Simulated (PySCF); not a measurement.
Gas-phase reaction: ZrCl₄.H₂O ⇌ ZrOCl₂ + 2 H + Cl₂

Energies from PySCF, thermal terms from the rigid-rotor harmonic-oscillator model, ideal gas at 1 bar. † marks an energy on the PBE0/def2-TZVP geometry and frequencies; other levels use their own. MP2 freezes the core. Open shells (unrestricted): H (multiplicity 2); the rest are closed-shell singlets. Zr: scalar-relativistic def2 core potential, no spin-orbit coupling. Adducts (ZrCl₄.H₂O) have no counterpoise correction, and HF, PBE, BLYP, B3LYP and PBE0 lack dispersion. ZrCl₄.H₂O, ZrOCl₂: computed as isolated molecules; such fragments, hydroxides, amides, oligomers or adducts are transient or little studied in the gas. MP2 isn't extrapolated to the basis-set limit; its ΔH°(298 K) is 973.1 kJ in def2-SVP and 964.0 kJ in def2-TZVPP. The harmonic model lacks anharmonicity and excited electronic states, which grow with temperature; levels with a mode under 35 cm⁻¹ are left out. Soft modes under 120 cm⁻¹ make the harmonic entropy rough for ZrCl₄.H₂O, ZrOCl₂.

```json
[
 {"level": "BLYP/def2-TZVP†", "ΔE electronic, kJ": "969", "ΔH°(298 K), kJ": "915", "ΔS°(298 K), J/K": "350", "ΔG°(1000 K), kJ": "563"},
 {"level": "MP2/def2-SVP†", "ΔE electronic, kJ": "1027", "ΔH°(298 K), kJ": "973", "ΔS°(298 K), J/K": "350", "ΔG°(1000 K), kJ": "622"},
 {"level": "MP2/def2-TZVPP†", "ΔE electronic, kJ": "1018", "ΔH°(298 K), kJ": "964", "ΔS°(298 K), J/K": "350", "ΔG°(1000 K), kJ": "612"},
 {"level": "PBE/def2-TZVP†", "ΔE electronic, kJ": "979", "ΔH°(298 K), kJ": "926", "ΔS°(298 K), J/K": "350", "ΔG°(1000 K), kJ": "574"},
 {"level": "PBE0/def2-QZVP†", "ΔE electronic, kJ": "1017", "ΔH°(298 K), kJ": "963", "ΔS°(298 K), J/K": "350", "ΔG°(1000 K), kJ": "612"},
 {"level": "PBE0/def2-TZVP", "ΔE electronic, kJ": "1015", "ΔH°(298 K), kJ": "961", "ΔS°(298 K), J/K": "350", "ΔG°(1000 K), kJ": "610"},
 {"level": "ωB97M-V/def2-TZVP†", "ΔE electronic, kJ": "1046", "ΔH°(298 K), kJ": "992", "ΔS°(298 K), J/K": "350", "ΔG°(1000 K), kJ": "640"},
 {"level": "ωB97X-V/def2-TZVP†", "ΔE electronic, kJ": "1037", "ΔH°(298 K), kJ": "984", "ΔS°(298 K), J/K": "350", "ΔG°(1000 K), kJ": "632"}
]
```
ΔH° is lowest at BLYP/def2-TZVP† and highest at ωB97M-V/def2-TZVP†. No reference value is set beside these.
